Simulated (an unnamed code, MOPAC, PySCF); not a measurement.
Gas-phase reaction in SMILES: CC(C)C=O + H+ → CC(C)C=[OH+] (at O, the best of the heteroatom sites tried; carbon was not tried)

Quantity: proton affinity (enthalpy at 298 K), in kcal/mol. Positive where the reaction releases energy. Conventions: no dispersion term unless named; valence correlation only; non-relativistic; spin-orbit terms left out; six Cartesian d functions in 6-31G* and its kin unless marked 5d; 6-311+G** with 5d; LANL2DZ all-electron up to Ne. CBS(X,Y): correlation extrapolated as X^-3; Hartree-Fock from the larger set. The bracket is a focal-point correction in the basis named. Ab initio and DFT rows: single points at B3LYP-D3(BJ) geometries (unnamed code), with unscaled harmonic terms from B3LYP/6-31G* (unnamed code) at its own minima. Semi-empirical rows: MOPAC heats of formation at their own minima for 298 K, the proton's as measured.

Coupled cluster (unnamed code) is a level with limits of its own, used here on species with T1 under 0.025 (0.045 for open shells) and stable references: RI-MP2/CBS(cc-pVTZ,cc-pVQZ)+[CCSD(T)-MP2]/cc-pVTZ.

Value to compare with, RI-MP2/CBS(cc-pVTZ,cc-pVQZ)+[CCSD(T)-MP2]/cc-pVTZ (unnamed code): 189.4 kcal/mol.

| level | program | proton affinity (enthalpy at 298 K) (kcal/mol) | difference |
|---|---|---|---|
| MNDO | MOPAC | 185.4 | -4.0 |
| HF/3-21G | unnamed code | 192.9 | 3.5 |
| HF/LANL2DZ | unnamed code | 190.3 | 0.9 |
| SVWN5/6-31G* | unnamed code | 187.2 | -2.2 |
| PBE/STO-3G | unnamed code | 227.7 | 38.3 |
| PBE/def2-SVP | unnamed code | 191.4 | 2.0 |
| BP86/def2-SVP | PySCF | 191.9 | 2.5 |
| B3LYP/6-31G* | unnamed code | 190.9 | 1.5 |
| B3LYP/def2-SVP | unnamed code | 191.4 | 2.0 |
| B3LYP/cc-pVDZ | unnamed code | 192.5 | 3.1 |
| B3LYP/6-311+G** | unnamed code | 189.9 | 0.5 |
| PBE0/6-31G* | unnamed code | 190.7 | 1.3 |
| MP2/6-311+G** | unnamed code | 186.9 | -2.5 |
| PBE/def2-TZVPD | unnamed code | 190.8 | 1.4 |
| B2PLYP-D3(BJ)/def2-TZVPD | unnamed code + dftd3 | 189.1 | -0.3 |

Among the 13 habitual levels, PBE/STO-3G lies farthest from RI-MP2/CBS(cc-pVTZ,cc-pVQZ)+[CCSD(T)-MP2]/cc-pVTZ (unnamed code) (38.3 kcal/mol); 10 of 13 lie above it, and their mean absolute difference is 4.9 kcal/mol, the median 2.2. One case shows no general order.

The levels are drawn from those run, B3LYP/6-31G* more often than the rest, none by its result; left out are runs that failed, that the program found above a lower state of the same kind, or whose <S^2> lies over 0.5 above the pure value.
